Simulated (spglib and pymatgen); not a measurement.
Space group P6₃22 (No. 182); a = b = 5.7692 Å, c = 12.2690 Å, α = β = 90.00°, γ = 120.00°

```json
[
 {"atom": "Ta", "site": "2a", "symmetry": "32.", "x": "0.0000", "y": "0.0000", "z": "0.0000"},
 {"atom": "Ta", "site": "4f", "symmetry": "3..", "x": "0.6667", "y": "0.3333", "z": "0.0019"},
 {"atom": "V", "site": "2c", "symmetry": "3.2", "x": "0.3333", "y": "0.6667", "z": "0.2500"},
 {"atom": "S", "site": "12i", "symmetry": "1", "x": "0.0016", "y": "0.3332", "z": "0.1275"}
]
```

Q: Expand the sites to the full conventional cell.

A: 20 atoms, in fractional coordinates:

```json
[
 {"atom": "Ta", "x": "0.0000", "y": "0.0000", "z": "0.0000"},
 {"atom": "Ta", "x": "0.0000", "y": "0.0000", "z": "0.5000"},
 {"atom": "Ta", "x": "0.3333", "y": "0.6667", "z": "0.5019"},
 {"atom": "Ta", "x": "0.3333", "y": "0.6667", "z": "0.9981"},
 {"atom": "Ta", "x": "0.6667", "y": "0.3333", "z": "0.0019"},
 {"atom": "Ta", "x": "0.6667", "y": "0.3333", "z": "0.4981"},
 {"atom": "V", "x": "0.3333", "y": "0.6667", "z": "0.2500"},
 {"atom": "V", "x": "0.6667", "y": "0.3333", "z": "0.7500"},
 {"atom": "S", "x": "0.0016", "y": "0.3332", "z": "0.1275"},
 {"atom": "S", "x": "0.0016", "y": "0.6684", "z": "0.3725"},
 {"atom": "S", "x": "0.3316", "y": "0.3332", "z": "0.3725"},
 {"atom": "S", "x": "0.3316", "y": "0.9984", "z": "0.1275"},
 {"atom": "S", "x": "0.3332", "y": "0.0016", "z": "0.8725"},
 {"atom": "S", "x": "0.3332", "y": "0.3316", "z": "0.6275"},
 {"atom": "S", "x": "0.6668", "y": "0.6684", "z": "0.1275"},
 {"atom": "S", "x": "0.6668", "y": "0.9984", "z": "0.3725"},
 {"atom": "S", "x": "0.6684", "y": "0.0016", "z": "0.6275"},
 {"atom": "S", "x": "0.6684", "y": "0.6668", "z": "0.8725"},
 {"atom": "S", "x": "0.9984", "y": "0.3316", "z": "0.8725"},
 {"atom": "S", "x": "0.9984", "y": "0.6668", "z": "0.6275"}
]
```

The structure is the DFT-relaxed one (GGA, GGA+U or r2SCAN) of Materials Project entry mp-1190092. By spglib and pymatgen, symprec 0.01 Å.
